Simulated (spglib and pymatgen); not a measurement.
## Tb2Si3Rh: a form to analyse

```yaml
crystal:
  lattice:
    - [8.17462, 0.00000, 0.00000]
    - [-4.08731, 7.07943, 0.00000]
    - [0.00000, 0.00000, 7.97694]
  atoms:
    - { symbol: Tb, position: [0.00000, 0.00000, 0.25000] }
    - { symbol: Tb, position: [0.00000, 0.00000, 0.75000] }
    - { symbol: Tb, position: [0.50379, 0.00758, 0.25000] }
    - { symbol: Tb, position: [0.49621, 0.99242, 0.75000] }
    - { symbol: Tb, position: [0.49621, 0.50379, 0.75000] }
    - { symbol: Tb, position: [0.50379, 0.49621, 0.25000] }
    - { symbol: Tb, position: [0.99242, 0.49621, 0.25000] }
    - { symbol: Tb, position: [0.00758, 0.50379, 0.75000] }
    - { symbol: Si, position: [0.16617, 0.33234, 0.49937] }
    - { symbol: Si, position: [0.83383, 0.66766, 0.50063] }
    - { symbol: Si, position: [0.83383, 0.16617, 0.99937] }
    - { symbol: Si, position: [0.16617, 0.83383, 0.00063] }
    - { symbol: Si, position: [0.66766, 0.83383, 0.49937] }
    - { symbol: Si, position: [0.33234, 0.16617, 0.50063] }
    - { symbol: Si, position: [0.83383, 0.66766, 0.99937] }
    - { symbol: Si, position: [0.16617, 0.33234, 0.00063] }
    - { symbol: Si, position: [0.16617, 0.83383, 0.49937] }
    - { symbol: Si, position: [0.83383, 0.16617, 0.50063] }
    - { symbol: Si, position: [0.33234, 0.16617, 0.99937] }
    - { symbol: Si, position: [0.66766, 0.83383, 0.00063] }
    - { symbol: Rh, position: [0.33333, 0.66667, 0.48524] }
    - { symbol: Rh, position: [0.66667, 0.33333, 0.51476] }
    - { symbol: Rh, position: [0.66667, 0.33333, 0.98524] }
    - { symbol: Rh, position: [0.33333, 0.66667, 0.01476] }
```

Question: Write the same structure as an XYZ file.

Answer: 
```xyz
24
Lattice="8.1746 0.0000 0.0000 -4.0873 7.0794 0.0000 0.0000 0.0000 7.9769" Properties=species:S:1:pos:R:3 pbc="T T T"
Tb     0.0000     0.0000     1.9942
Tb     0.0000     0.0000     5.9827
Tb     4.0873     0.0537     1.9942
Tb     0.0000     7.0258     5.9827
Tb     1.9972     3.5665     5.9827
Tb     2.0901     3.5129     1.9942
Tb     6.0845     3.5129     1.9942
Tb    -1.9972     3.5665     5.9827
Si     0.0000     2.3528     3.9834
Si     4.0873     4.7267     3.9935
Si     6.1371     1.1764     7.9719
Si    -2.0498     5.9030     0.0050
Si     2.0498     5.9030     3.9834
Si     2.0376     1.1764     3.9935
Si     4.0873     4.7267     7.9719
Si     0.0000     2.3528     0.0050
Si    -2.0498     5.9030     3.9834
Si     6.1371     1.1764     3.9935
Si     2.0376     1.1764     7.9719
Si     2.0498     5.9030     0.0050
Rh     0.0000     4.7196     3.8707
Rh     4.0873     2.3598     4.1062
Rh     4.0873     2.3598     7.8592
Rh     0.0000     4.7196     0.1177
```

The structure is the DFT-relaxed one (GGA, GGA+U or r2SCAN) of Materials Project entry mp-1191861. By spglib and pymatgen, symprec 0.01 Å.
